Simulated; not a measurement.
# BaMgHN (built on the sites of a database entry of Ba2HN): following an unstable mode, part 2 of 3

Aim: this structure of BaMgHN (built on the sites of a database entry of Ba2HN) is to be tested for unstable modes, and one is followed downhill.

DFT LDA, scalar-relativistic, plane waves, PAW.

So far, highest frequency on the path or at a solved wavevector (cm⁻¹): step 2 (phonons on a q mesh) 874. Also lowest frequency on the path (cm⁻¹): step 2 -36.7.

The structure was built from a prototype and need not be the compound's stable phase.

### Step 5. Energy along the mode, all amplitudes (two of the runs are shown above)

An imaginary frequency means negative curvature, so the energy should fall and then rise again as anharmonic terms take over.

Numbers from this step:

```
depth at the lowest point sampled  : 0.035 meV/atom
largest atomic shift at that point : 0.14 Å
```

Table of energy from the parent by largest atomic shift:

```
largest atomic shift (Å)  energy from the parent (meV/atom)
                   0.000                                  0
                   0.040                             -0.006
                   0.080                             -0.019
                   0.140                             -0.035
                   0.220                              0.046
                   0.320                                0.6
                   0.450                               2.91
                   0.600                               9.46
```

Displacement at unit largest shift by atom:

```
atom  x (Å)  y (Å)  z (Å)  size
 Mg1  -0.27   0.00   0.00  0.27
 Mg2   0.27   0.00   0.00  0.27
 Ba3  -0.13   0.00   0.00  0.13
 Ba4   0.13   0.00   0.00  0.13
  H5  -1.00   0.00   0.00  1.00
  H6   1.00   0.00   0.00  1.00
  N7  -0.22   0.00   0.00  0.22
  N8   0.22   0.00   0.00  0.22
```

The lowest of the steps tried is at 0.14 Å, 0.035 meV/atom below the parent; the bottom of the well need not coincide with a step.

### Step 6. Relaxing from the distorted cell

Starting from the lowest point found, all atoms and the cell are let go, so that strain and other modes of the same symmetry can join in.

The input, input.yaml:

```yaml
crystal:
  lattice:
    - [3.4728356932, 0.0, 0.0]
    - [0.0, 6.015127867, -1.6477e-06]
    - [1.7364178466, 1.0025229554, 6.0024069404]
  atoms:
    - { symbol: Mg, position: [0.6339409696, 0.8816338181, 0.7101970911] }
    - { symbol: Mg, position: [0.1558619393, 0.3816338181, 0.7101970911] }
    - { symbol: Ba, position: [0.8499032548, 0.6183318918, 0.2900086492] }
    - { symbol: Ba, position: [0.360088096, 0.1183318918, 0.2900086492] }
    - { symbol: H, position: [0.486176291, 0.5088297229, 0.9470216629] }
    - { symbol: H, position: [0.0668020461, 0.0088297229, 0.9470216629] }
    - { symbol: "N", position: [0.2146076307, 0.7412045671, 0.5527725971] }
    - { symbol: "N", position: [0.7326197722, 0.2412045671, 0.5527725971] }
kpoints:
  mp_grid: { grid: [8, 4, 8] }
hamiltonian:
  xc: lda
scf:
  occupations: { method: fixed }
output:
  forces: true
  stress: true
  eigenvalues: true
relax:
  adjacent_minimum: "off"
  f_tol: 0.002
  max_steps: 120
  cell: { stress_tol: 0.03 }
```

On the command line:

```sh
dft run input.yaml --threads 4 --pin off --max-ram 7168MiB --backend cpu --events-out ev --progress --plain --runs-dir out
```

Numbers of over 12 decimals in the logs are rounded to 6 here.

Output:

```text
[...]
Crystal: 8 atoms, lattice volume = 125.388 Å³
Basis set: ecut = 420 eV, 2475 PW (Γ)
Bands: 34, of which v1, the nominal top of the filled ones, is band 26 counted from 1 (25 counted from 0)
Symmetry: 2 space group operations
[...]
k-points: 78 of 256 (time reversal used)
[...]
SCF iter   1: F=—  HF=-16145.043134 eV  |F-HF|=—  |Δ(HF+E_count)|=         —  Δρ=1.03e-2  dr2=1.41e-1  ethr=1.77e-3  ⟨swp⟩=4.9  Hψ=10651  notcnv=0  defer=447
[...]
SCF iter   7: F=-16145.003389 eV  HF=-16145.003389 eV  |F-HF|=8.20e-10  |Δ(HF+E_count)|=   1.19e-8  Δρ=2.87e-6  dr2=1.25e-8  ethr=1.92e-10  ⟨swp⟩=14.9  Hψ=18514  notcnv=0
SCF 1 converged in 7 iterations: F = -16145.003389 eV  dr2 = 1.25e-8
[...]
relax step   1: F+E_penalty+E_count = -16145.00338855 eV  Δ(F+E_penalty+E_count) = +0.000e0 eV  max|allowed force component| = 2.314e-2 eV/Å  Δτ_max = 0.0000 Å  P = +0.055 GPa  Ω = 125.388 Å³  (7 SCF iters, dr2 threshold 1.00e-7 eV, accepted)
Crystal: 8 atoms, lattice volume = 125.478 Å³
Basis set: ecut = 420 eV, 2483 PW (Γ)
[...]
iter 1 solved again at ethr=2.63e-6 eV; its pass at ethr=3.10e-3 eV (dr2=1.37e-3 eV) is discarded
[...]
SCF iter   6: F=-16145.003788 eV  HF=-16145.003788 eV  |F-HF|=3.97e-10  |Δ(HF+E_count)|=   2.98e-8  Δρ=1.14e-6  dr2=1.28e-9  ethr=6.44e-11  ⟨swp⟩=12.3  Hψ=16641  notcnv=0
SCF 2 converged in 6 iterations: F = -16145.003788 eV  dr2 = 1.28e-9
relax step   2: F+E_penalty+E_count = -16145.00378800 eV  Δ(F+E_penalty+E_count) = -3.995e-4 eV  max|allowed force component| = 1.861e-2 eV/Å  Δτ_max = 0.0217 Å  P = +0.011 GPa  Ω = 125.478 Å³  energy of the carried Pulay correction = -1.192e-4 eV  (6 SCF iters, dr2 threshold 3.35e-8 eV, accepted)
Crystal: 8 atoms, lattice volume = 125.523 Å³
Basis set: ecut = 420 eV, 2481 PW (Γ)
[...]
SCF iter   5: F=-16145.004953 eV  HF=-16145.004953 eV  |F-HF|=1.98e-8  |Δ(HF+E_count)|=   1.14e-7  Δρ=9.35e-6  dr2=8.09e-8  ethr=3.19e-10  ⟨swp⟩=12.1  Hψ=16991  notcnv=0
SCF 3 converged in 5 iterations: F = -16145.004953 eV  dr2 = 8.09e-8
relax step   3: F+E_penalty+E_count = -16145.00495258 eV  Δ(F+E_penalty+E_count) = -1.165e-3 eV  max|allowed force component| = 1.975e-2 eV/Å  Δτ_max = 0.0147 Å  P = -0.021 GPa  Ω = 125.523 Å³  energy of the carried Pulay correction = -1.800e-4 eV  (5 SCF iters, dr2 threshold 1.66e-7 eV, accepted)
[... from here on, the SCF cycles and remarks between the steps are left out ...]
relax step   4: F+E_penalty+E_count = -16145.00712605 eV  Δ(F+E_penalty+E_count) = -2.173e-3 eV  max|allowed force component| = 2.833e-2 eV/Å  Δτ_max = 0.0247 Å  P = +0.040 GPa  Ω = 125.577 Å³  energy of the carried Pulay correction = -2.516e-4 eV  (6 SCF iters, dr2 threshold 1.45e-7 eV, accepted)
relax step   5: F+E_penalty+E_count = -16145.01140782 eV  Δ(F+E_penalty+E_count) = -4.282e-3 eV  max|allowed force component| = 4.051e-2 eV/Å  Δτ_max = 0.0391 Å  P = -0.093 GPa  Ω = 125.623 Å³  energy of the carried Pulay correction = -3.118e-4 eV  (6 SCF iters, dr2 threshold 3.87e-7 eV, accepted)
relax step   6: F+E_penalty+E_count = -16145.01795704 eV  Δ(F+E_penalty+E_count) = -6.549e-3 eV  max|allowed force component| = 1.343e-1 eV/Å  Δτ_max = 0.0478 Å  P = +0.262 GPa  Ω = 125.890 Å³  energy of the carried Pulay correction = -6.653e-4 eV  (6 SCF iters, dr2 threshold 4.78e-7 eV, accepted)
relax step   7: F+E_penalty+E_count = -16145.05324916 eV  Δ(F+E_penalty+E_count) = -3.529e-2 eV  max|allowed force component| = 4.762e-1 eV/Å  Δτ_max = 0.1998 Å  P = +1.305 GPa  Ω = 126.151 Å³  energy of the carried Pulay correction = -1.010e-3 eV  (6 SCF iters, dr2 threshold 8.00e-7 eV, accepted)
relax step   8: F+E_penalty+E_count = -16145.10740510 eV  Δ(F+E_penalty+E_count) = -5.416e-2 eV  max|allowed force component| = 6.089e-1 eV/Å  Δτ_max = 0.1961 Å  P = +2.099 GPa  Ω = 126.290 Å³  energy of the carried Pulay correction = -1.192e-3 eV  (6 SCF iters, dr2 threshold 8.00e-7 eV, accepted)
relax step   9: F+E_penalty+E_count = -16145.19678448 eV  Δ(F+E_penalty+E_count) = -8.938e-2 eV  max|allowed force component| = 6.615e-1 eV/Å  Δτ_max = 0.1959 Å  P = +2.109 GPa  Ω = 127.496 Å³  energy of the carried Pulay correction = -2.772e-3 eV  (6 SCF iters, dr2 threshold 8.00e-7 eV, accepted)
relax step  10: F+E_penalty+E_count = -16145.33317337 eV  Δ(F+E_penalty+E_count) = -1.364e-1 eV  max|allowed force component| = 5.562e-1 eV/Å  Δτ_max = 0.1952 Å  P = +1.644 GPa  Ω = 128.491 Å³  energy of the carried Pulay correction = -4.065e-3 eV  (6 SCF iters, dr2 threshold 8.00e-7 eV, accepted)
relax step  11: F+E_penalty+E_count = -16145.48879734 eV  Δ(F+E_penalty+E_count) = -1.556e-1 eV  max|allowed force component| = 5.008e-1 eV/Å  Δτ_max = 0.1907 Å  P = +0.910 GPa  Ω = 129.853 Å³  energy of the carried Pulay correction = -5.818e-3 eV  (6 SCF iters, dr2 threshold 8.00e-7 eV, accepted)
relax step  12: F+E_penalty+E_count = -16145.64765743 eV  Δ(F+E_penalty+E_count) = -1.589e-1 eV  max|allowed force component| = 4.805e-1 eV/Å  Δτ_max = 0.1952 Å  P = +0.425 GPa  Ω = 130.469 Å³  energy of the carried Pulay correction = -6.604e-3 eV  (6 SCF iters, dr2 threshold 8.00e-7 eV, accepted)
relax step  13: F+E_penalty+E_count = -16145.83029934 eV  Δ(F+E_penalty+E_count) = -1.826e-1 eV  max|allowed force component| = 2.605e-1 eV/Å  Δτ_max = 0.1952 Å  P = -0.243 GPa  Ω = 130.734 Å³  energy of the carried Pulay correction = -6.941e-3 eV  (6 SCF iters, dr2 threshold 8.00e-7 eV, accepted)
relax step  14: F+E_penalty+E_count = -16145.94839315 eV  Δ(F+E_penalty+E_count) = -1.181e-1 eV  max|allowed force component| = 1.427e-1 eV/Å  Δτ_max = 0.1949 Å  P = -0.342 GPa  Ω = 130.527 Å³  energy of the carried Pulay correction = -6.678e-3 eV  (6 SCF iters, dr2 threshold 8.00e-7 eV, accepted)
relax step  15: F+E_penalty+E_count = -16145.99811956 eV  Δ(F+E_penalty+E_count) = -4.973e-2 eV  max|allowed force component| = 4.943e-2 eV/Å  Δτ_max = 0.1329 Å  P = +0.053 GPa  Ω = 129.327 Å³  energy of the carried Pulay correction = -5.143e-3 eV  (7 SCF iters, dr2 threshold 8.00e-7 eV, accepted)
relax step  16: F+E_penalty+E_count = -16145.99808522 eV  Δ(F+E_penalty+E_count) = +3.434e-5 eV  max|allowed force component| = 6.164e-2 eV/Å  Δτ_max = 0.0157 Å  P = -0.023 GPa  Ω = 129.565 Å³  energy of the carried Pulay correction = -5.449e-3 eV  (5 SCF iters, dr2 threshold 1.97e-7 eV, accepted)
relax step  17: F+E_penalty+E_count = -16145.99909466 eV  Δ(F+E_penalty+E_count) = -1.009e-3 eV  max|allowed force component| = 1.251e-2 eV/Å  Δτ_max = 0.0060 Å  P = +0.017 GPa  Ω = 129.397 Å³  energy of the carried Pulay correction = -5.233e-3 eV  (5 SCF iters, dr2 threshold 2.38e-7 eV, accepted)
relax step  18: F+E_penalty+E_count = -16145.99907381 eV  Δ(F+E_penalty+E_count) = +2.085e-5 eV  max|allowed force component| = 7.552e-4 eV/Å  Δτ_max = 0.0011 Å  P = +0.004 GPa  Ω = 129.441 Å³  energy of the carried Pulay correction = -5.290e-3 eV  (5 SCF iters, dr2 threshold 9.78e-9 eV, accepted)
relax step  19: F+E_penalty+E_count = -16146.00700925 eV  Δ(F+E_penalty+E_count) = -7.935e-3 eV  max|allowed force component| = 1.465e-3 eV/Å  Δτ_max = 0.0000 Å  P = +0.087 GPa  Ω = 129.441 Å³  stress off target by 1.30e-1 GPa  SCF on the basis re-selected at this cell (its energy is not comparable with the rows above)  (6 SCF iters)
relax step  20: F+E_penalty+E_count = -16146.00692770 eV  Δ(F+E_penalty+E_count) = +8.155e-5 eV  max|allowed force component| = 1.930e-3 eV/Å  Δτ_max = 0.0008 Å  P = +0.011 GPa  Ω = 129.570 Å³  energy of the carried Pulay correction = -1.740e-4 eV  (5 SCF iters, dr2 threshold 4.25e-8 eV, accepted)
[...]
SCF iter   1: F=—  HF=-16146.007155 eV  |F-HF|=—  |Δ(HF+E_count)|=         —  Δρ=1.49e-5  dr2=4.13e-8  ethr=2.39e-7  ⟨swp⟩=3.4  Hψ=17718  notcnv=0  defer=468
eigensolver tolerance schedule: the retry pair's looser diagonalisation over-reported the residual by 3006.48 of it (diagonalisation noise at 0.30 of the residual, at the tolerance the schedule requests for it); recorded, not acted on — ethr = c·dr2/N_el stays at c = 1.0e-1
[...]
SCF iter   2: F=—  HF=-16146.007156 eV  |F-HF|=—  |Δ(HF+E_count)|=   1.41e-6  Δρ=7.65e-6  dr2=1.48e-8  ethr=7.94e-11  ⟨swp⟩=3.9  Hψ=5253  notcnv=0  defer=419
[...]
SCF iter   5: F=-16146.007156 eV  HF=-16146.007156 eV  |F-HF|=9.09e-12  |Δ(HF+E_count)|=  5.71e-10  Δρ=1.73e-7  dr2=1.75e-11  ethr=1.00e-12  ⟨swp⟩=15.5  Hψ=22527  notcnv=0
SCF 21 converged in 5 iterations: F = -16146.007156 eV  dr2 = 1.75e-11
relax step  21: F+E_penalty+E_count = -16146.00715625 eV  Δ(F+E_penalty+E_count) = -2.286e-4 eV  max|allowed force component| = 1.909e-3 eV/Å  Δτ_max = 0.0000 Å  P = +0.013 GPa  Ω = 129.570 Å³  stress off target by 1.58e-2 GPa  SCF on the basis re-selected at this cell (its energy is not comparable with the rows above)  (5 SCF iters)
[...]
SCF converged after 5 iterations
Free energy (F): -16146.007156 eV
[...]
Internal energy: -16146.007156 eV  (E = F + TS)
E sigma→0 (E₀):  -16146.007156 eV
Fermi energy:    7.319013 eV
[...]
--- Forces (eV/Å), atoms counted from 1 ---
  atom   1  Mg    -0.00020845     0.00002152     0.00190927
  atom   2  Mg     0.00020845     0.00002152     0.00190927
  atom   3  Ba     0.00014129     0.00011757    -0.00059337
  atom   4  Ba    -0.00014129     0.00011757    -0.00059337
  atom   5  H      0.00001499    -0.00007370    -0.00081873
  atom   6  H     -0.00001499    -0.00007370    -0.00081873
  atom   7  N     -0.00022999    -0.00006532    -0.00049771
  atom   8  N      0.00022999    -0.00006532    -0.00049771
  max |Σ_I F_I| component: 1.08e-6 eV/Å
--- Stress (GPa, compression-positive) ---
        0.015806       0.000000       0.000000
        0.000000       0.015050      -0.000495
        0.000000      -0.000495       0.007083
  P = ⅓ Tr σ = 0.0126 GPa (0.126 kbar)
--- Band table (eV; the first three rows and the last of 78) ---
  k-point 0: bands = [... 22 lower, 6.4293, 6.7806, 7.0337, 7.0338, 9.8085, 10.3880, 10.5775, 11.8578, ... 4 higher]
  k-point 1: bands = [... 22 lower, 6.4037, 6.7898, 7.0361, 7.0362, 9.8950, 10.2974, 10.4120, 11.8743, ... 4 higher]
  k-point 2: bands = [... 22 lower, 6.4848, 6.8122, 7.0420, 7.0421, 9.8490, 9.9882, 10.4018, 11.9064, ... 4 higher]
  k-point 77: bands = [... 22 lower, 6.3469, 6.3469, 6.8121, 6.8121, 9.8490, 9.8490, 10.4017, 10.4017, ... 4 higher]
--- Relaxed structure (19 steps of the walk, 19 accepted, 2 SCFs on fresh bases) ---
  F+E_penalty+E_count = -16146.00715625 eV   max|allowed force component| = 1.909e-3 eV/Å   (the final SCF, on the basis selected at the relaxed cell)
  cell:  # Å, volume = 129.5701 Å³
    - [3.569924, 0.0, 0.0]
    - [0.0, 6.183421, 2.0162152223498646e-5]
    - [1.784962, 1.030594, 5.869717]
  atoms:
    - { symbol: Mg, position: [0.657471, 0.927481, 0.685093] }
    - { symbol: Mg, position: [0.157436, 0.427481, 0.685093] }
    - { symbol: Ba, position: [0.866741, 0.663914, 0.266509] }
    - { symbol: Ba, position: [0.366750, 0.163914, 0.266509] }
    - { symbol: H, position: [-0.000794573, 0.374744, 1.001579] }
    - { symbol: H, position: [0.499215, -0.125256, 1.001579] }
    - { symbol: N, position: [0.226604, 0.783862, 0.546819] }
    - { symbol: N, position: [0.726577, 0.283862, 0.546819] }
```

The job ended after 3.7 min (4 threads of Arm Neoverse V1, shared host; peak memory 0.61 GiB).

The steps of the relaxation:

```
step  energy less that of the first step (eV)  largest force component (eV/Å)  pressure (GPa)  volume (Å³)
   1                                   0.0000                          0.0231            0.05       125.39
   2                                  -0.0004                          0.0186            0.01       125.48
   3                                  -0.0016                          0.0198           -0.02       125.52
   4                                  -0.0037                          0.0283            0.04       125.58
   5                                  -0.0080                          0.0405           -0.09       125.62
   6                                  -0.0146                          0.1343            0.26       125.89
   7                                  -0.0499                          0.4762            1.31       126.15
   8                                  -0.1040                          0.6089            2.10       126.29
   9                                  -0.1934                          0.6615            2.11       127.50
  10                                  -0.3298                          0.5562            1.64       128.49
  11                                  -0.4854                          0.5008            0.91       129.85
  12                                  -0.6443                          0.4805            0.43       130.47
  13                                  -0.8269                          0.2605           -0.24       130.73
  14                                  -0.9450                          0.1427           -0.34       130.53
  15                                  -0.9947                          0.0494            0.05       129.33
  16                                  -0.9947                          0.0616           -0.02       129.56
  17                                  -0.9957                          0.0125            0.02       129.40
  18                                  -0.9957                          0.0008            0.00       129.44
 19*                                  -1.0036                          0.0015            0.09       129.44
  20                                  -1.0035                          0.0019            0.01       129.57
 21*                                  -1.0038                          0.0019            0.01       129.57
```

Relaxation steps marked * repeat the geometry before them on a plane-wave basis chosen anew for their cell, so energy and pressure can jump there.

The run keeps the 2 symmetry operations that it works with, so distortions that break them were not tested.

```
     cell as run  before  after  change
           a (Å)   3.473  3.570  +2.8 %
           b (Å)   6.015  6.183  +2.8 %
           c (Å)   6.328  6.221  -1.7 %
           α (°)   80.89  80.46  -0.5 %
           β (°)   74.07  73.33  -1.0 %
volume (Å³/atom)   15.67  16.20  +3.3 %
```

The atoms that moved most (Å, as changes of fractional coordinates times the final cell):

```
atom      dx      dy      dz  length
  H5  -1.641  -0.773   0.320   1.842
  H6   1.641  -0.773   0.320   1.842
 Mg2  -0.039   0.258  -0.147   0.299
 Mg1   0.039   0.258  -0.147   0.299
 Ba3   0.018   0.258  -0.138   0.293
 Ba4  -0.018   0.258  -0.138   0.293
  N7   0.032   0.258  -0.035   0.262
  N8  -0.032   0.258  -0.035   0.262
```

The relaxed structure:

```
Mg Ba H N
1.0
     3.56992    0.00000    0.00000
     0.00000    6.18342    0.00002
     1.78496    1.03059    5.86972
Mg Ba H N
2 2 2 2
Cartesian
  3.5700 6.4411 4.0213
  1.7849 3.3493 4.0213
  3.5699 4.3799 1.5643
  1.7850 1.2882 1.5643
  1.7849 3.3494 5.8790
  3.5699 0.2577 5.8790
  1.7850 5.4105 3.2097
  3.5699 2.3188 3.2097
```

Numbers from this step:

| Quantity | Value |
| --- | --- |
| pressure | 0.01265 GPa |
| gap on the k-mesh | 1.917 eV |
| volume per atom | 16.20 Å³ |

The distorted start has space group Cc; the relaxation ends in R3m.

### Step 7. The new phase in its own primitive cell

The relaxed structure is symmetrised, reduced to its primitive cell and relaxed tightly, as its phonons need.

System of this step: BaMgHN (built on the sites of a database entry of Ba2HN). The structure is trigonal, space group R3m (No. 160). The conventional cell has a = 3.570 Å, b = 3.570 Å, c = 17.609 Å, α = 90.00°, β = 90.00°, γ = 120.00°. Nearest to Mg lie 1 H at 1.86 Å and 3 N at 2.22 Å. Nearest to Ba lie 3 H at 2.58 Å and 3 N at 2.64 Å. Nearest to H lie 1 Mg at 1.86 Å and 3 Ba at 2.58 Å. Nearest to N lie 3 Mg at 2.22 Å and 3 Ba at 2.64 Å. Farther neighbours and most contacts between anions are not listed.

The input, input.yaml:

```yaml
crystal:
  lattice:
    - [1.7849761249, 1.0305564462, 5.8697132641]
    - [-1.7849761249, 1.0305564462, 5.8697132641]
    - [0.0, -2.0611128924, 5.8697132641]
  atoms:
    - { symbol: Mg, position: [0.1450384848, 0.1450384848, 0.1450384848] }
    - { symbol: Ba, position: [0.6721771961, 0.6721771961, 0.6721771961] }
    - { symbol: H, position: [0.2505340655, 0.2505340655, 0.2505340655] }
    - { symbol: "N", position: [0.4322805262, 0.4322805262, 0.4322805262] }
kpoints:
  mp_grid: { grid: [9, 9, 9] }
hamiltonian:
  xc: lda
scf:
  occupations: { method: fixed }
output:
  forces: true
  stress: true
  eigenvalues: true
relax:
  adjacent_minimum: "off"
  f_tol: 0.001
  max_steps: 60
  cell: { stress_tol: 0.01 }
```

Output:

```text
[...]
--- Relaxed structure (4 steps of the walk, 3 accepted, 1 SCFs on fresh bases) ---
[...]
cell:  # Å, volume = 64.7985 Å³
    - [1.785087, 1.030621, 5.870237]
    - [-1.785087, 1.030621, 5.870237]
    - [0, -2.061241, 5.870237]
  atoms:
    - { symbol: Mg, position: [0.145042, 0.145042, 0.145042] }
    - { symbol: Ba, position: [0.672185, 0.672185, 0.672185] }
    - { symbol: H, position: [0.250524, 0.250524, 0.250524] }
    - { symbol: N, position: [0.432280, 0.432280, 0.432280] }
[key lines of the parts left out:]
SCF converged after 10 iterations
Free energy (F): -8073.003580 eV
Fermi energy:    7.335123 eV
P = ⅓ Tr σ = -0.0004 GPa (-0.004 kbar)
```

Wall time 18 s (4 threads); peak memory 0.46 GiB.

Little changed from the start: no atom moved by 0.005 Å and no cell edge by 0.1 %.

Numbers from this step:

* pressure: -4.28e-4 GPa
* gap on the k-mesh: 1.955 eV
* direct gap on mesh: 2.132 eV

The largest force component left is 0.92 meV/Å and the pressure is 0.000 GPa, within the tolerances set. The cell now holds 16.20 Å³/atom.

(Part 2 of 3 ends here.)

[Logs are printed without paths, hosts, clocks, repeated set-up lines and the standing remarks that a program may print on its own settings, such as how far it seeks lower states.]

[Hosts, paths, dates, database ids (printed as entryN), source tags and the programs' standing remarks are cut or masked in the printed files.]
